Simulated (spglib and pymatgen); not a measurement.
La₃YbBeS₇: a form to analyse

Space group P6₃ (No. 173); a = 10.346 Å, b = 10.346 Å, c = 5.963 Å, α = 90.00°, β = 90.00°, γ = 120.00°

```csv
atom,site,symmetry,x,y,z
La,6c,1,0.3863,0.2517,0.2499
Yb,2a,3..,0.0000,0.0000,0.0175
Be,2b,3..,0.3333,0.6667,0.1581
S,6c,1,0.0847,0.2501,0.2672
S,6c,1,0.1166,0.5957,0.0297
S,2b,3..,0.6667,0.3333,0.0161
```

**Question.** Which lines does a powder of this crystal give with neutron radiation (λ = 1.5401 Å)?

**Answer.** Simulated powder pattern, neutron, λ = 1.5401 Å (kinematic, ideal powder, no thermal factors, coherent scattering alone; the 30 strongest lines at most, above 1 %, up to 2θ = 90°):

```json
[
 {"2θ (°)": "9.86", "I/Imax (%)": "43", "hkl": "(1 0 -1 0)"},
 {"2θ (°)": "17.12", "I/Imax (%)": "59", "hkl": "(1 1 -2 0)"},
 {"2θ (°)": "24.83", "I/Imax (%)": "79", "hkl": "(2 0 -2 1)"},
 {"2θ (°)": "26.29", "I/Imax (%)": "66", "hkl": "(1 2 -3 0)+(2 1 -3 0)"},
 {"2θ (°)": "30.32", "I/Imax (%)": "44", "hkl": "(2 1 -3 1)+(1 2 -3 1)"},
 {"2θ (°)": "33.52", "I/Imax (%)": "52", "hkl": "(3 0 -3 1)"},
 {"2θ (°)": "34.64", "I/Imax (%)": "70", "hkl": "(2 2 -4 0)"},
 {"2θ (°)": "34.69", "I/Imax (%)": "80", "hkl": "(1 1 -2 2)"},
 {"2θ (°)": "36.10", "I/Imax (%)": "48", "hkl": "(1 3 -4 0)+(3 1 -4 0)"},
 {"2θ (°)": "36.15", "I/Imax (%)": "100", "hkl": "(2 0 -2 2)"},
 {"2θ (°)": "39.23", "I/Imax (%)": "39", "hkl": "(3 1 -4 1)+(1 3 -4 1)"},
 {"2θ (°)": "40.25", "I/Imax (%)": "56", "hkl": "(2 1 -3 2)+(1 2 -3 2)"},
 {"2θ (°)": "46.39", "I/Imax (%)": "81", "hkl": "(4 1 -5 0)+(1 4 -5 0)"},
 {"2θ (°)": "46.69", "I/Imax (%)": "33", "hkl": "(2 3 -5 1)+(3 2 -5 1)"},
 {"2θ (°)": "47.58", "I/Imax (%)": "67", "hkl": "(3 1 -4 2)+(1 3 -4 2)"},
 {"2θ (°)": "48.97", "I/Imax (%)": "37", "hkl": "(1 4 -5 1)+(4 1 -5 1)"},
 {"2θ (°)": "54.13", "I/Imax (%)": "33", "hkl": "(3 2 -5 2)+(2 3 -5 2)"},
 {"2θ (°)": "59.48", "I/Imax (%)": "39", "hkl": "(3 1 -4 3)+(1 3 -4 3)"},
 {"2θ (°)": "64.92", "I/Imax (%)": "37", "hkl": "(2 5 -7 0)+(5 2 -7 0)"},
 {"2θ (°)": "65.16", "I/Imax (%)": "47", "hkl": "(4 3 -7 1)+(3 4 -7 1)"},
 {"2θ (°)": "65.22", "I/Imax (%)": "31", "hkl": "(3 2 -5 3)+(2 3 -5 3)"},
 {"2θ (°)": "68.72", "I/Imax (%)": "48", "hkl": "(1 2 -3 4)+(2 1 -3 4)"},
 {"2θ (°)": "70.65", "I/Imax (%)": "36", "hkl": "(6 1 -7 1)+(1 6 -7 1)"},
 {"2θ (°)": "73.12", "I/Imax (%)": "38", "hkl": "(5 2 -7 2)+(2 5 -7 2)"},
 {"2θ (°)": "74.08", "I/Imax (%)": "47", "hkl": "(1 3 -4 4)+(3 1 -4 4)"},
 {"2θ (°)": "76.62", "I/Imax (%)": "44", "hkl": "(6 1 -7 2)+(1 6 -7 2)"},
 {"2θ (°)": "84.35", "I/Imax (%)": "36", "hkl": "(2 6 -8 2)+(6 2 -8 2)"},
 {"2θ (°)": "86.03", "I/Imax (%)": "52", "hkl": "(6 3 -9 0)+(3 6 -9 0)"},
 {"2θ (°)": "86.98", "I/Imax (%)": "37", "hkl": "(2 4 -6 4)+(4 2 -6 4)"},
 {"2θ (°)": "89.52", "I/Imax (%)": "35", "hkl": "(5 1 -6 4)+(1 5 -6 4)"}
]
```

Structure: Materials Project mp-1191109, relaxed with DFT. Analysis: spglib and pymatgen, 0.01 Å.
